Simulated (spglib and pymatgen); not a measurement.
# VAgSeO₅ structure problem

VAgSeO₅: orthorhombic, a = 4.0781 Å, b = 20.2389 Å, c = 5.2356 Å, α = 90.00°, β = 90.00°, γ = 90.00°.

Problem. Give the spacings of the planes (231) and (221) and the angle between them.

Solution. d(231) = 1.829 Å, d(221) = 1.867 Å, angle between normals 5.1°; both lie in the zone [1 0 -2].

Problem. Give the spacings of the planes (012) and (-2 2 1) and the angle between them.

Solution. d(012) = 2.596 Å, d(-2 2 1) = 1.867 Å, angle between normals 67.8°; both lie in the zone [-3 -4 2].

Problem. Compute d for (-1 2 1) and (0 3 -2) and their interplanar angle.

Solution. d(-1 2 1) = 3.066 Å, d(0 3 -2) = 2.441 Å, angle between normals 115.9°; both lie in the zone [-7 -2 -3].

Structure: Materials Project mp-557135, relaxed with DFT. Worked out with spglib and pymatgen to 0.01 Å.
